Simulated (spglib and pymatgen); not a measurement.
**Sm₄In₂₁Pd₁₀: a form to analyse**

Space group C2/m (No. 12); a = 23.2037 Å, b = 4.4919 Å, c = 17.3461 Å, α = 90.00°, β = 124.57°, γ = 90.00°

```tsv
atom	site	symmetry	x	y	z
Sm	4i	m	0.2300	0.0000	0.3271
Sm	4i	m	0.1223	0.0000	0.8318
In	2b	2/m	0.0000	0.5000	0.0000
In	4i	m	0.1160	0.0000	0.0512
In	4i	m	0.4578	0.0000	0.1333
In	4i	m	0.0635	0.0000	0.2960
In	4i	m	0.3688	0.0000	0.3016
In	4i	m	0.0116	0.0000	0.5938
In	4i	m	0.2486	0.5000	0.2059
In	4i	m	0.1163	0.5000	0.2053
In	4i	m	0.3987	0.0000	0.5034
In	4i	m	0.2017	0.0000	0.5036
In	4i	m	0.2989	0.0000	0.0000
Pd	4i	m	0.2509	0.0000	0.1151
Pd	4i	m	0.0250	0.0000	0.1106
Pd	4i	m	0.3468	0.0000	0.6134
Pd	4i	m	0.1384	0.0000	0.6064
Pd	4i	m	0.4936	0.0000	0.3133
```

Primitive lattice vectors (Å):
```
11.6019  -2.2459   0.0000
11.6019   2.2459   0.0000
-9.8420   0.0000  14.2837
```

Question: Compute the reciprocal basis b1, b2, b3 (a_i·b_j = 2π δ_ij).

Answer: rows in 1/Å:
```
 0.2708  -1.3988   0.1866
 0.2708   1.3988   0.1866
 0.0000   0.0000   0.4399
```

Zone volume 0.3332 Å⁻³.

Question: Reduce the Γ-centred 8×8×4 Monkhorst–Pack mesh by symmetry and time reversal: how many points are left?

Answer: 78 of 256.

The structure is the DFT-relaxed one (GGA, GGA+U or r2SCAN) of Materials Project entry mp-1179485. Worked out with spglib and pymatgen to 0.01 Å.
